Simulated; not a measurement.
# CaSiS3 (built on the sites of a database entry of CaSnO3): a soft mode frozen in

Aim: this structure of CaSiS3 (built on the sites of a database entry of CaSnO3) is to be tested for unstable modes, and one is followed downhill.

Method: DFT LDA, scalar-relativistic, plane waves, PAW.

The structure was built from a prototype and need not be the compound's stable phase.

## Step 1: Starting point

Symmetry: Pm-3m, No. 221, cubic system. The conventional cell has a = 4.989 Å, b = 4.989 Å, c = 4.989 Å, α = 90.00°, β = 90.00°, γ = 90.00°. Nearest to Ca lie 6 S at 2.49 Å. Si has 12 S at 3.53 Å nearest. S has 2 Ca at 2.49 Å nearest. Farther neighbours and most contacts between anions are not listed.

## Step 2: Phonons on a q mesh

The cell comes from relaxations at this level that are not shown. Stability and thermal properties need the whole zone. Linear response on a 2×2×2 q mesh gives force constants as far as a supercell of that size would.

File input.yaml:

```yaml
crystal:
  lattice:
    - [4.9888460449, 0.0, 0.0]
    - [0.0, 4.9888460449, 0.0]
    - [0.0, 0.0, 4.9888460449]
  atoms:
    - { symbol: Ca, position: [0.5, 0.5, 0.5] }
    - { symbol: Si, position: [0.0, 0.0, 0.0] }
    - { symbol: S, position: [0.0, 0.5, 0.5] }
    - { symbol: S, position: [0.5, 0.0, 0.5] }
    - { symbol: S, position: [0.5, 0.5, 0.0] }
kpoints:
  mp_grid: { grid: [6, 6, 6] }
hamiltonian:
  xc: lda
scf:
  occupations: { method: methfessel_paxton, width: 0.15 }
output:
  eigenvalues: true
phonons:
  method: dfpt
  qmesh: [2, 2, 2]
  temperatures: { t_max: 1000, t_step: 50 }
  qpath:
    path:
      - [[0.0, 0.0, 0.0], [0.0, 0.5, 0.0], [0.5, 0.5, 0.0], [0.0, 0.0, 0.0], [0.5, 0.5, 0.5], [0.0, 0.5, 0.0]]
      - [[0.5, 0.5, 0.5], [0.5, 0.5, 0.0]]
    npoints: 10
```

Started as:

```sh
dft run input.yaml --threads 4 --pin off --max-ram 7168MiB --backend cpu --events-out ev --progress --plain --runs-dir out
```

Numbers of over 12 decimals in the logs are rounded to 6 here.

Output:

```text
Engine: dft, aarch64-unknown-linux-gnu
Pseudopotentials: kind: paw
Pseudopotential: Ca, paw, valence charge 10, recommended cutoff 420 eV (normal), Ca.paw
Pseudopotential: Si, paw, valence charge 4, recommended cutoff 420 eV (normal), Si.paw
Pseudopotential: S, paw, valence charge 6, recommended cutoff 420 eV (normal), S.paw
Functional definition: SPW92
  exchange = slater_x
  correlation = pw_c
Crystal: 5 atoms, lattice volume = 124.165 Å³
Basis set: ecut = 420 eV, 2469 PW (Γ), exchange–correlation on 72×72×72 points (8 copies of the dense FFT grid, shifted against one another)
Bands: 21, of which v1, the nominal top of the filled ones, is band 16 counted from 1 (15 counted from 0)
Symmetry: 48 space group operations
k-points: 20 of 216
Non-local potential: Ca, projectors of the file, l = 0: 3, l = 1: 2, l = 2: 2
Non-local potential: Si, projectors of the file, l = 0: 2, l = 1: 2, l = 2: 2
Non-local potential: S, projectors of the file, l = 0: 2, l = 1: 2, l = 2: 2
PAW form: soft (Blöchl's): semilocal exchange-correlation on the pseudo side does not see the compensation charge
PAW frozen core: Ca, regenerated for the run's functional, and the local potential with it (the file was generated under x = pbe(κ = 0.804, μ = 0.219515), c = pbe(β = 0.066725))
PAW frozen core: Si, regenerated for the run's functional, and the local potential with it (the file was generated under x = pbe(κ = 0.804, μ = 0.219515), c = pbe(β = 0.066725))
PAW frozen core: S, regenerated for the run's functional, and the local potential with it (the file was generated under x = pbe(κ = 0.804, μ = 0.219515), c = pbe(β = 0.066725))
PAW one-centre angular grid: Ca, 110 points (default); XC on 64 Gauss nodes
PAW one-centre angular grid: Si, 110 points (default); XC on 64 Gauss nodes
PAW one-centre angular grid: S, 110 points (default); XC on 64 Gauss nodes
Initial density: superposition of atomic densities (neutral atoms: chi_scale 0, normalization atom), corrected by the library's trained network
Initial wavefunctions: pseudopotential atomic-orbital guess
Functional: x = slater, c = lda
SCF iter   1: F=—  HF=-4987.778749 eV  |F-HF|=—  |Δ(HF+E_count)|=         —  Δρ=5.21e-3  dr2=2.93e-2  ethr=1.77e-3  ⟨swp⟩=9.2  Hψ=2486  notcnv=0
preconditioner: auto → Kerker (q_TF=auto, 2.176 Å⁻¹)  [metal: Δε(μ)=0.064 eV  Ē_g=6.403 eV  σ=0.150 eV  W_gap=0.33  n_scr=18 (ndim 8)  ℏωp=16.3 eV  f_vac=0.000  D(μ)=5.23/eV (n_scr^D=32)]
SCF iter   2: F=—  HF=-4987.772921 eV  |F-HF|=—  |Δ(HF+E_count)|=   5.83e-3  S|Δr|=    0.00e0  Δρ=2.93e-3  dr2=1.09e-2  ethr=9.15e-5  ⟨swp⟩=1.4  Hψ=588  notcnv=0
SCF iter   3: F=—  HF=-4987.769800 eV  |F-HF|=—  |Δ(HF+E_count)|=   3.12e-3  S|Δr|=    0.00e0  Δρ=5.08e-4  dr2=2.99e-4  ethr=3.40e-5  ⟨swp⟩=2.3  Hψ=625  notcnv=0
SCF iter   4: F=—  HF=-4987.769757 eV  |F-HF|=—  |Δ(HF+E_count)|=   4.24e-5  S|Δr|=    0.00e0  Δρ=1.48e-4  dr2=3.50e-5  ethr=9.34e-7  ⟨swp⟩=2.7  Hψ=704  notcnv=0
SCF iter   5: F=—  HF=-4987.769748 eV  |F-HF|=—  |Δ(HF+E_count)|=   8.88e-6  S|Δr|=    0.00e0  Δρ=4.86e-5  dr2=4.25e-6  ethr=1.09e-7  ⟨swp⟩=2.0  Hψ=707  notcnv=0
SCF iter   6: F=—  HF=-4987.769747 eV  |F-HF|=—  |Δ(HF+E_count)|=   1.04e-6  S|Δr|=    0.00e0  Δρ=6.99e-6  dr2=1.16e-7  ethr=1.33e-8  ⟨swp⟩=2.4  Hψ=649  notcnv=0
SCF iter   7: F=—  HF=-4987.769748 eV  |F-HF|=—  |Δ(HF+E_count)|=   2.96e-7  S|Δr|=    0.00e0  Δρ=2.03e-6  dr2=8.80e-9  ethr=3.62e-10  ⟨swp⟩=2.1  Hψ=720  notcnv=0
SCF iter   8: F=—  HF=-4987.769748 eV  |F-HF|=—  |Δ(HF+E_count)|=   1.14e-9  S|Δr|=    0.00e0  Δρ=3.76e-7  dr2=3.22e-10  ethr=2.75e-11  ⟨swp⟩=2.2  Hψ=671  notcnv=0
SCF iter   9: F=—  HF=-4987.769748 eV  |F-HF|=—  |Δ(HF+E_count)|=  1.05e-10  S|Δr|=    0.00e0  Δρ=9.73e-8  dr2=1.78e-11  ethr=1.00e-12  ⟨swp⟩=2.0  Hψ=595  notcnv=0
SCF iter  10: F=-4987.769748 eV  HF=-4987.769748 eV  |F-HF|=1.82e-12  |Δ(HF+E_count)|=  3.64e-12  S|Δr|=    0.00e0  Δρ=1.66e-8  dr2=2.74e-13  ethr=1.00e-12  ⟨swp⟩=5.1  Hψ=1700  notcnv=0
SCF 1 converged in 10 iterations: F = -4987.769748 eV  dr2 = 2.74e-13
  greatest PAW one-centre occupation: 0.996 electrons in one spin orbital (limit 2), on the Ca atom at site 0 (counted from 0), in its partial waves of l = 0
Initial density: read from a saved state, or passed on in memory by an earlier SCF of this step, an earlier step, the calling program or the single point that the run made first
iter 1 solved again at ethr=1.13e-7 eV; its pass at ethr=3.10e-3 eV (dr2=3.61e-5 eV) is discarded
SCF iter   1: F=—  HF=-4987.769748 eV  |F-HF|=—  |Δ(HF+E_count)|=         —  Δρ=4.16e-7  dr2=2.05e-10  ethr=1.13e-7  ⟨swp⟩=3.0  Hψ=3686  notcnv=0
eigensolver tolerance schedule: the retry pair's looser diagonalisation over-reported the residual by 176274.15 of it (diagonalisation noise at an unbounded share of the residual, at the tolerance the schedule requests for it); recorded, not acted on — ethr = c·dr2/N_el stays at c = 1.0e-1
preconditioner: auto → Kerker (q_TF=auto, 2.176 Å⁻¹)  [metal: Δε(μ)=0.036 eV  Ē_g=6.403 eV  σ=0.150 eV  W_gap=0.20  n_scr=18 (ndim 8)  ℏωp=16.3 eV  f_vac=0.000  D(μ)=6.20/eV (n_scr^D=56)]
SCF iter   2: F=—  HF=-4987.769748 eV  |F-HF|=—  |Δ(HF+E_count)|=   1.15e-7  S|Δr|=    0.00e0  Δρ=2.07e-7  dr2=4.52e-11  ethr=1.00e-12  ⟨swp⟩=3.6  Hψ=1102  notcnv=0
SCF iter   3: F=—  HF=-4987.769748 eV  |F-HF|=—  |Δ(HF+E_count)|=  1.55e-11  S|Δr|=    0.00e0  Δρ=1.35e-7  dr2=1.92e-11  ethr=1.00e-12  ⟨swp⟩=4.9  Hψ=1279  notcnv=0
SCF iter   4: F=-4987.769748 eV  HF=-4987.769748 eV  |F-HF|=3.64e-12  |Δ(HF+E_count)|=  3.64e-12  S|Δr|=    0.00e0  Δρ=7.07e-8  dr2=5.69e-12  ethr=1.00e-12  ⟨swp⟩=2.5  Hψ=829  notcnv=0
SCF 2 converged in 4 iterations: F = -4987.769748 eV  dr2 = 5.69e-12
phonons: the bands overlap, so this run is a metal and interpolates without the dipole-dipole term. If the crystal is really an insulator or semiconductor, its LO-TO splitting is missing
NSCF: frozen V_eff on 20 k-points
WARN: eigensolver did not converge in 6 slots of this pass, the one above among them; of largest residual over every band (k=7): 1 band(s) unlocked (lowest unlocked band 20, counted from 0; max residual 1.42e-4 eV among the unlocked bands, 1.42e-4 eV over every band); of lowest unlocked band (k=4): band 20
NSCF: frozen V_eff on 64 k-points
DFPT response loops at q = (0, 0, 0) (fractional): preconditioner auto → Kerker (q_TF=auto, 2.176 Å⁻¹) (partly filled bands, converged f_vac=0.000); β = 1.00, the filter's whole step (`scf.mixing.beta` (0.50) is not read by the response loops under this deck's `scf.mixing.preconditioner`; to damp them name `kerker` or `kerker_dos`, under which they read `scf.mixing.beta`, and type it under 1.00, their step now; both keys bind the ground state too); Broyden in place of MSR1
NSCF: frozen V_eff on 128 k-points
DFPT response loops at q = (0, 0, -0.5) (fractional): mixed as the last ones told, above
NSCF: frozen V_eff on 128 k-points
DFPT response loops at q = (0, -0.5, -0.5) (fractional): mixed as the last ones told, above
NSCF: frozen V_eff on 128 k-points
DFPT response loops at q = (-0.5, -0.5, -0.5) (fractional): mixed as the last ones told, above
SCF converged after 10 iterations
Stability not checked: this state was not tested for a lower state beside it, because cold or Methfessel-Paxton smearing, or corrected tetrahedra, fill the levels in a way that the test cannot read (fill_not_monotonic; see scf.lower_state_search)
Free energy (F): -4987.769748 eV
Harris-Foulkes:  -4987.769748 eV  (|F-HF|=1.82e-12)
Internal energy: -4987.765004 eV  (E = F + TS)
E sigma→0 (E₀):  -4987.768562 eV
Entropy (-TS):   -0.004744 eV (-0.949 meV/atom)
Fermi energy:    3.777398 eV
--- Per-component energies (eV) ---
  E_band       = -168.904024
  E_kinetic    = 631.611176
  E_local      = -1494.763054  (includes V_loc(G=0)·N_el)
  E_nonlocal   = 183.734267
  E_hartree    = 533.919764
  E_xc         = -473.715878
  E_vxc        = -473.517534  (∫ρ·V_xc dr)
  E_paw        = -3007.080672  (= ΣΔE_a)
  E_vpaw       = -83.808417  (= ΣTr[D̂ρ^β])
  E_aug_tail   = 0.000008  (compensation charges beyond the density's cutoff)
  E_ewald      = -1362.297704
  E_core_change = 0.827089  (= ΣΔE_core)
  E_smearing   = -0.004744  (= −TS)
  E_closure    = -0.000000  (closes the sum)
  Σ components = -4987.769748   (vs F -4987.769748, Δ=0.00e0)
--- Band table (eV; the first three rows and the last of 20) ---
  k-point 0: bands = [... 12 lower, 3.2318, 3.2318, 3.9817, 3.9817, 3.9817, 6.0537, 6.0537, 6.0537, ... 1 higher]
  k-point 1: bands = [... 12 lower, 3.0549, 3.1003, 3.5695, 3.9141, 3.9141, 5.5968, 5.8745, 5.8745, ... 1 higher]
  k-point 2: bands = [... 12 lower, 2.5597, 2.8640, 3.0016, 3.9330, 3.9330, 4.7429, 5.5287, 5.5287, ... 1 higher]
  k-point 19: bands = [... 12 lower, 2.3746, 2.3746, 4.3307, 4.3307, 4.3307, 6.0013, 6.0013, 6.0013, ... 1 higher]
--- Phonons (Γ-DFPT): 4 representative perturbations + reference (Σ response iterations 12) ---
  ASR residual: 1.176e-5 → 0.000e0 eV/Å²; symmetrization residual: 7.974e-7 eV/Å²
  ASR residual per site (eV/Å²): 1.18e-5 2.80e-6 6.90e-6 6.90e-6 6.90e-6
  Γ frequencies (cm⁻¹): -238.82 -238.82 -238.82 -146.87 -146.87 -146.87 -93.92 -93.92 -93.92 0.00 0.00 0.00 475.75 475.75 475.75
--- Phonons (arbitrary-q DFPT): 4 irreducible q on the 2×2×2 mesh ---
  q = [0.0000, 0.0000, 0.0000] (star 1, of the zone-centre solve; hermiticity 1.04e-7, symmetrization 3.39e-14): -238.82 -238.82 -238.82 -146.87 -146.87 -146.87 -93.92 -93.92 -93.92 -0.00 -0.00 0.00 475.75 475.75 475.75
  q = [0.0000, 0.0000, -0.5000] (star 3, 9 solved perturbations in 504 linear systems a pass and spin channel, the states on 64 of 216 k-point pairs; hermiticity 2.39e-7, symmetrization 4.29e-14): -221.26 -221.26 -186.53 -159.16 -144.90 -139.59 -139.59 -110.63 -110.63 -87.80 -87.80 305.25 350.76 474.18 474.18
  q = [0.0000, -0.5000, -0.5000] (star 3, 9 solved perturbations in 504 linear systems a pass and spin channel, the states on 64 of 216 k-point pairs; hermiticity 1.30e-7, symmetrization 1.72e-14): -223.41 -223.41 -173.18 -164.47 -154.92 -154.92 -119.47 -119.47 -110.17 -105.74 297.54 297.54 360.47 360.93 473.06
  q = [-0.5000, -0.5000, -0.5000] (star 1, 4 solved perturbations in 184 linear systems a pass and spin channel, the states on 64 of 216 k-point pairs; hermiticity 7.67e-9, symmetrization 2.06e-13): -239.04 -239.04 -239.04 -170.72 -170.72 -170.72 -50.85 -50.85 -50.85 293.15 293.15 293.15 363.40 373.50 373.50
  sum rule: each row above includes the acoustic sum rule's correction from the zone centre's row sums; it moved no ω² by more than (0.28 cm⁻¹)²
  mesh force constants: q→R imaginary residual 3.98e-18; ASR residual 1.176e-5 → 0.000e0 eV/Å²; symmetrization residual 2.309e-14 eV/Å²
  interpolated dispersion: 62 rows × 15 modes
  density of states and harmonic sums: on the 14×14×14 q-mesh, interpolated from the force constants of a 2×2×2 supercell (no non-analytic term)
  largest difference from the sums on the solved wave vectors: F 1.91e-1 eV, S 2.69e-4 and C_V 8.21e-5 eV/K
  zero-point energy: 0.107460 eV/cell   skipped modes (ω ≤ 0): 1161, of them read as no rigid motion or as one in doubt: 1158 (9.596e0 modes/cell left out, lowest -239.04 cm⁻¹)   left out of the sums: 6.40e-1 of the cell's modes: C_V's classical limit lies that fraction below 3 k_B per atom; for a crystal, a wire or a layer, F and S can be off by more, and a phonons.interpolated_qmesh denser along its periods is the remedy for the sampling
```

Elapsed: 91 s, on 4 threads of Arm Neoverse V2, shared host; peak memory 0.76 GiB.

Numbers from this step:

```yaml
volume_per_atom: 24.83 Å³
gap_on_the_k_mesh: 0 eV
sum_rule_residual_before_enforcement: 1.18e-5 eV/Å²
lowest_frequency_on_the_path: -239.0 cm⁻¹
point_group: m-3m
highest_frequency_on_the_path_or_at_a_solved_wavevector: 475.8 cm⁻¹
highest_optical_mode_at_the_zone_centre_no_lo_to_term: 475.8 cm⁻¹
lowest_optical_zone_centre_mode: -238.8 cm⁻¹
lowest_mode_on_the_q_mesh_acoustic_modes_at_gamma_apart: -239.0 cm⁻¹
```

Frequencies (cm⁻¹) solved at each irreducible wavevector; negative means imaginary. Frequencies by wavevector, by row:

| q in reciprocal lattice units | star | mode 1 | mode 2 | mode 3 | mode 4 | mode 13 | mode 14 | mode 15 |
| --- | --- | --- | --- | --- | --- | --- | --- | --- |
| 0 0 0 | 1 | -238.8 | -238.8 | -238.8 | -146.9 | 475.8 | 475.8 | 475.8 |
| 0 0 -0.5 | 3 | -221.3 | -221.3 | -186.5 | -159.2 | 350.8 | 474.2 | 474.2 |
| 0 -0.5 -0.5 | 3 | -223.4 | -223.4 | -173.2 | -164.5 | 360.5 | 360.9 | 473.1 |
| -0.5 -0.5 -0.5 | 1 | -239 | -239 | -239 | -170.7 | 363.4 | 373.5 | 373.5 |

Interpolated from a 2×2×2 q mesh. Phonon branches along the path, in cm⁻¹:

| point | branch 1 | branch 2 | branch 3 | branch 4 | branch 12 | branch 13 | branch 14 | branch 15 |
| --- | --- | --- | --- | --- | --- | --- | --- | --- |
| Γ | -239 | -239 | -239 | -147 | 0 | 476 | 476 | 476 |
| halfway | -230 | -230 | -213 | -168 | 167 | 438 | 475 | 475 |
| X | -221 | -221 | -186 | -159 | 305 | 351 | 474 | 474 |
| halfway | -220 | -205 | -199 | -180 | 301 | 356 | 439 | 474 |
| M | -223 | -223 | -173 | -164 | 298 | 360 | 361 | 473 |
| halfway | -224 | -218 | -202 | -170 | 162 | 438 | 438 | 474 |
| Γ | -239 | -239 | -239 | -147 | 0 | 476 | 476 | 476 |
| halfway | -224 | -224 | -184 | -170 | 160 | 438 | 439 | 439 |
| R | -239 | -239 | -239 | -171 | 293 | 363 | 374 | 374 |
| halfway | -225 | -215 | -207 | -177 | 298 | 361 | 439 | 440 |
| X | -221 | -221 | -186 | -159 | 305 | 351 | 474 | 474 |
| jump to R | -239 | -239 | -239 | -171 | 293 | 363 | 374 | 374 |
| halfway | -230 | -230 | -214 | -169 | 295 | 364 | 367 | 440 |
| M | -223 | -223 | -173 | -164 | 298 | 360 | 361 | 473 |

Symmetry leaves 4 wavevectors to solve. The lowest mode among them, the acoustic zeros apart, lies at q = (-0.5, -0.5, -0.5) and is imaginary, 239.0i cm⁻¹, so the energy falls along it.

## Step 3: The mode frozen in, largest atomic shift 0 Å

The mode followed lies at q = (-0.5, -0.5, -0.5) with frequency 239.0i cm⁻¹ and is 3-fold degenerate, the softest among the wavevectors solved. At small amplitude the distorted cell has space group no. 74 by a symmetry search on the positions. The undistorted cell that holds it gives the zero of energy on the same k mesh.

System of this step: CaSiS3 (built on the sites of a database entry of CaSnO3). The structure is cubic, space group Pm-3m (No. 221). The conventional cell has a = 4.989 Å, b = 4.989 Å, c = 4.989 Å, α = 90.00°, β = 90.00°, γ = 90.00°. Ca has 6 S at 2.49 Å nearest. Si has 12 S at 3.53 Å nearest. S has 2 Ca at 2.49 Å nearest. Farther neighbours and most contacts between anions are not listed.

File input.yaml:

```yaml
crystal:
  lattice:
    - [4.9888460449, 4.9888460449, 0.0]
    - [4.9888460449, 0.0, 4.9888460449]
    - [4.9888460449, 0.0, -4.9888460449]
  atoms:
    - { symbol: Ca, position: [0.5, 0.25, 0.75] }
    - { symbol: Ca, position: [0.5, 0.75, 0.25] }
    - { symbol: Si, position: [0.0, 0.0, 0.0] }
    - { symbol: Si, position: [0.0, 0.5, 0.5] }
    - { symbol: S, position: [0.5, 0.0, 0.5] }
    - { symbol: S, position: [0.5, 0.5, 0.0] }
    - { symbol: S, position: [0.0, 0.5, 0.0] }
    - { symbol: S, position: [0.0, 0.0, 0.5] }
    - { symbol: S, position: [0.5, 0.0, 0.0] }
    - { symbol: S, position: [0.5, 0.5, 0.5] }
kpoints:
  mp_grid: { grid: [6, 6, 6] }
hamiltonian:
  xc: lda
scf:
  occupations: { method: methfessel_paxton, width: 0.15 }
output:
  forces: true
  stress: true
  eigenvalues: true
```

Output:

```text
[...]
Crystal: 10 atoms, lattice volume = 248.331 Å³
Basis set: ecut = 420 eV, 4909 PW (Γ)
Bands: 42, of which v1, the nominal top of the filled ones, is band 32 counted from 1 (31 counted from 0)
Symmetry: 96 space group operations
[...]
k-points: 16 of 216
[...]
k-point 0: bands = [... 28 lower, 3.9667, 3.9667, 3.9667, 4.3380, 4.3380, 4.3380, 6.0043, 6.0043, ... 6 higher]
  k-point 1: bands = [... 28 lower, 3.7279, 3.8513, 3.8513, 4.1736, 4.1736, 4.2474, 5.5884, 5.6263, ... 6 higher]
  k-point 2: bands = [... 28 lower, 3.4736, 3.6681, 3.6681, 3.8178, 3.8178, 4.0160, 4.6681, 4.8645, ... 6 higher]
  k-point 15: bands = [... 28 lower, 2.7276, 3.3050, 3.3243, 3.3838, 3.7484, 4.0087, 4.5799, 4.7801, ... 6 higher]
[key lines of the parts left out:]
SCF converged after 7 iterations
Free energy (F): -9975.490115 eV
Fermi energy:    3.735883 eV
P = ⅓ Tr σ = -0.0885 GPa (-0.885 kbar)
```

Elapsed: 2 s, on 4 threads; peak memory 0.62 GiB; 7.5 s of CPU time.

This step gave:

| Property | Result |
| --- | --- |
| pressure | -0.08849 GPa |
| energy from the undistorted cell | 0 meV/atom |

The run ends at a pressure of -0.09 GPa.

## Step 4: The mode frozen in, largest atomic shift 0.6 Å

The atoms are moved along the unstable eigenvector, the largest shift by 0.6 Å, with the cell fixed.

File input.yaml:

```yaml
crystal:
  lattice:
    - [4.9888460449, 4.9888460449, 0.0]
    - [4.9888460449, 0.0, 4.9888460449]
    - [4.9888460449, 0.0, -4.9888460449]
  atoms:
    - { symbol: Ca, position: [0.5, 0.25, 0.75] }
    - { symbol: Ca, position: [0.5, 0.75, 0.25] }
    - { symbol: Si, position: [-0.0850425258, 0.0850425258, 0.0] }
    - { symbol: Si, position: [0.0850425258, 0.4149574742, 0.5] }
    - { symbol: S, position: [0.4626499628, 0.0373500372, 0.5] }
    - { symbol: S, position: [0.5373500372, 0.4626499628, 0.0] }
    - { symbol: S, position: [0.0, 0.4813249814, -0.0186750186] }
    - { symbol: S, position: [0.0, 0.0186750186, 0.5186750186] }
    - { symbol: S, position: [0.5, 0.0186750186, 0.0186750186] }
    - { symbol: S, position: [0.5, 0.4813249814, 0.4813249814] }
kpoints:
  mp_grid: { grid: [6, 6, 6] }
hamiltonian:
  xc: lda
scf:
  occupations: { method: methfessel_paxton, width: 0.15 }
output:
  forces: true
  stress: true
  eigenvalues: true
```

Output:

```text
[...]
Crystal: 10 atoms, lattice volume = 248.331 Å³
Basis set: ecut = 420 eV, 4909 PW (Γ)
Bands: 42, of which v1, the nominal top of the filled ones, is band 32 counted from 1 (31 counted from 0)
Symmetry: 8 space group operations
[...]
k-points: 46 of 216
[...]
k-point 0: bands = [... 28 lower, 3.7884, 3.8711, 3.9353, 3.9403, 4.1629, 4.2488, 6.3217, 6.3418, ... 6 higher]
  k-point 1: bands = [... 28 lower, 3.6090, 3.6789, 3.8055, 3.8851, 4.0169, 4.1303, 6.0423, 6.1307, ... 6 higher]
  k-point 2: bands = [... 28 lower, 3.1792, 3.3307, 3.5355, 3.6124, 3.8050, 3.8562, 5.4954, 5.6488, ... 6 higher]
  k-point 45: bands = [... 28 lower, 2.7555, 3.1126, 3.2188, 3.8286, 3.8323, 3.8827, 5.1290, 5.5590, ... 6 higher]
[key lines of the parts left out:]
SCF converged after 8 iterations
Free energy (F): -9978.185215 eV
Fermi energy:    3.653513 eV
P = ⅓ Tr σ = 0.6652 GPa (6.652 kbar)
```

Wall time 6.4 s (4 threads); peak memory 0.77 GiB.

This step gave:

```yaml
pressure: 0.6652 GPa
energy_from_the_undistorted_cell: -269.4 meV/atom
```

The energy, extrapolated to zero smearing, is -269.35 meV/atom against the undistorted cell.

The run ends at a pressure of 0.67 GPa, with forces up to 2.6 eV/Å.

[end of part 1 of 2]

[Logs are printed without paths, hosts, clocks, repeated set-up lines and the standing remarks that a program may print on its own settings, such as how far it seeks lower states.]

[Hosts, paths, dates, database ids (printed as entryN), source tags and the programs' standing remarks are cut or masked in the printed files.]
